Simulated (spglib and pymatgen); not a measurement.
Space group Pnma (No. 62); a = 8.271 Å, b = 3.964 Å, c = 5.965 Å, α = β = γ = 90.00°

| atom | site | symmetry | x | y | z |
|---|---|---|---|---|---|
| Ce | 4c | .m. | 0.1798 | 0.2500 | 0.3852 |
| Si | 4c | .m. | 0.0333 | 0.2500 | 0.8851 |

Question: Which reflections appear in the electron diffraction pattern down [001]?

Answer: one of each Friedel pair, out to 0.88 1/Å (kinematic intensities, thin crystal, no double diffraction; above 0.5 % of the strongest):

```csv
hkl,g (1/Å),d (Å),I (%)
200,0.242,4.136,15
210,0.349,2.862,93
2 -1 0,0.349,2.862,93
020,0.505,1.982,100
410,0.545,1.833,26
4 -1 0,0.545,1.833,26
220,0.560,1.787,5.0
2 -2 0,0.560,1.787,5.0
600,0.725,1.379,24
610,0.768,1.302,13
6 -1 0,0.768,1.302,13
230,0.795,1.259,16
2 -3 0,0.795,1.259,16
620,0.884,1.132,15
6 -2 0,0.884,1.132,15
```

Coordinates from mp-21115 of the Materials Project (computed, not measured). Analysis: spglib and pymatgen, 0.01 Å.
